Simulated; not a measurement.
A geometry optimisation was started from the structure below. TiCl2(CH3)2, start shape: square planar, trans C/Cl, C/Cl.

```xyz
11

Ti    -0.7141    -0.7141     0.0000
C      1.6263    -0.7141     0.0000
H      1.9901    -0.7141     1.0275
H      1.9901    -1.6039    -0.5137
H      1.9901     0.1758    -0.5137
C     -0.7141     1.6263     0.0000
H     -0.7141     1.9901    -1.0275
H     -1.6039     1.9901     0.5137
H      0.1758     1.9901     0.5137
Cl    -3.3123    -0.7141     0.0000
Cl    -0.7141    -3.3123     0.0000
```
Charge 0, spin multiplicity 1.

Question: What does the optimisation end at, by PBE/def2-TZVP, restricted as run?

Answer: After 25 energy evaluations the energy has fallen by 92.0 kcal/mol and the intended bonds are there, in a shape that is tetrahedral. The end point (C2v): minimum.

Final geometry:
```xyz
11

Ti    -0.5798    -0.5799     0.0000
C      1.3773    -0.7725    -0.6017
H      2.0379    -0.5375     0.2487
H      1.5674    -1.8028    -0.9413
H      1.5681    -0.0709    -1.4300
C     -0.7725     1.3773     0.6017
H     -0.5375     2.0379    -0.2487
H     -1.8028     1.5674     0.9413
H     -0.0709     1.5681     1.4300
Cl    -1.8831    -0.9042    -1.7485
Cl    -0.9043    -1.8831     1.7485
```

Bonds are judged by distance (1.2 times the sum of covalent radii, 1.32 for bridging hydrogen, 1.5 where pieces are held stiffly; atoms across a flat four-ring of two O, N, S or halogen bridges, and doubly bridged s-block atoms, are not joined).
